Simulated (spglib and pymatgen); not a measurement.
## Al6C3N2: a form to analyse

```cif
data_C9Al18N6
_chemical_formula_sum 'Al18 C9 N6'
_space_group_name_H-M_alt 'R-3m :H'
_space_group_IT_number 166
_space_group_name_Hall '-R 3 2"'
_cell_length_a 3.27591
_cell_length_b 3.27591
_cell_length_c 40.52214
_cell_angle_alpha 90.000
_cell_angle_beta 90.000
_cell_angle_gamma 120.000
loop_
_atom_site_label
_atom_site_type_symbol
_atom_site_symmetry_multiplicity
_atom_site_Wyckoff_symbol
_atom_site_fract_x
_atom_site_fract_y
_atom_site_fract_z
_atom_site_occupancy
Al1 Al 6 c 0.00000 0.00000 0.30837 1
Al2 Al 6 c 0.00000 0.00000 0.08758 1
Al3 Al 6 c 0.00000 0.00000 0.18911 1
C1 C 3 a 0.00000 0.00000 0.00000 1
C2 C 6 c 0.00000 0.00000 0.13458 1
N1 N 6 c 0.00000 0.00000 0.26392 1
```

Question: List the strongest reflections for Cu Kα1 radiation (λ = 1.54056 Å).

Answer: Simulated powder pattern, Cu Kα1, λ = 1.54056 Å (kinematic, ideal powder, no thermal factors, no anomalous dispersion; the 30 strongest lines at most, above 1 %, up to 2θ = 90°):

```tsv
2θ (°)	d (Å)	I/Imax (%)	hkl
6.54	13.507	6.3	(0003)
13.10	6.754	3.8	(0006)
26.37	3.377	9.1	(0 0 0 12)
31.59	2.830	60	(1 0 -1 1)
31.82	2.810	65	(0 1 -1 2)
33.44	2.678	40	(0 1 -1 5)
36.26	2.475	45	(0 1 -1 8)
38.71	2.324	82	(1 0 -1 10)
40.02	2.251	48	(0 0 0 18)
40.08	2.248	30	(0 1 -1 11)
44.69	2.026	4.4	(0 1 -1 14)
48.12	1.889	25	(1 0 -1 16)
49.93	1.825	11	(0 1 -1 17)
56.10	1.638	100	(1 1 -2 0)
59.82	1.545	27	(1 0 -1 22)
61.95	1.497	19	(0 1 -1 23)
63.02	1.474	3.8	(1 1 -2 12)
65.82	1.418	5.6	(0 2 -2 1)
65.96	1.415	6.5	(2 0 -2 2)
66.91	1.397	4.6	(2 0 -2 5)
68.65	1.366	20	(0 1 -1 26)+(2 0 -2 8)
70.25	1.339	15	(0 2 -2 10)
71.12	1.324	49	(1 1 -2 18)
71.17	1.324	4.8	(2 0 -2 11)
73.38	1.289	12	(1 0 -1 28)
76.98	1.238	5.4	(0 2 -2 16)
81.87	1.176	4.1	(1 1 -2 24)
83.54	1.156	5.7	(0 1 -1 32)
86.53	1.124	9.0	(0 2 -2 22)
88.40	1.105	6.7	(2 0 -2 23)
```

Coordinates from mp-5798 of the Materials Project (computed, not measured). By spglib and pymatgen, symprec 0.01 Å.
